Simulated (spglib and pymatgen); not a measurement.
```cif
data_In8Ni4Yb4
_chemical_formula_sum 'Yb4 In8 Ni4'
_space_group_name_H-M_alt 'Cmcm'
_space_group_IT_number 63
_space_group_name_Hall '-C 2c 2'
_cell_length_a 4.35886
_cell_length_b 10.13358
_cell_length_c 7.71294
_cell_angle_alpha 90.000
_cell_angle_beta 90.000
_cell_angle_gamma 90.000
loop_
_space_group_symop_operation_xyz
  'x, y, z'
  '-x, -y, -z'
  '-x, -y, z+1/2'
  'x, y, -z+1/2'
  'x, -y, -z'
  '-x, y, z'
  '-x, y, -z+1/2'
  'x, -y, z+1/2'
  'x+1/2, y+1/2, z'
  '-x+1/2, -y+1/2, -z'
  '-x+1/2, -y+1/2, z+1/2'
  'x+1/2, y+1/2, -z+1/2'
  'x+1/2, -y+1/2, -z'
  '-x+1/2, y+1/2, z'
  '-x+1/2, y+1/2, -z+1/2'
  'x+1/2, -y+1/2, z+1/2'
loop_
_atom_site_label
_atom_site_type_symbol
_atom_site_symmetry_multiplicity
_atom_site_Wyckoff_symbol
_atom_site_fract_x
_atom_site_fract_y
_atom_site_fract_z
_atom_site_occupancy
Yb1 Yb 4 c 0.00000 0.06182 0.25000 1
In1 In 8 f 0.00000 0.35133 0.05244 1
Ni1 Ni 4 c 0.00000 0.21838 0.75000 1
```

**Question.** Decompose the zone-centre vibrations into irreducible representations and say which are IR or Raman active.

**Answer.** Point group mmm, 8 atoms in the primitive cell, 24 modes. Γ = 4Ag + 3B1g + B2g + 4B3g + Au + 4B1u + 4B2u + 3B3u. Acoustic: B1u + B2u + B3u. IR active: 3B1u + 3B2u + 2B3u. Raman active: 4Ag + 3B1g + B2g + 4B3g. Silent: Au. (Labels as in phonopy's character tables, standard setting.)

Structure: Materials Project mp-21223, relaxed with DFT. Analysis: spglib and pymatgen, 0.01 Å.
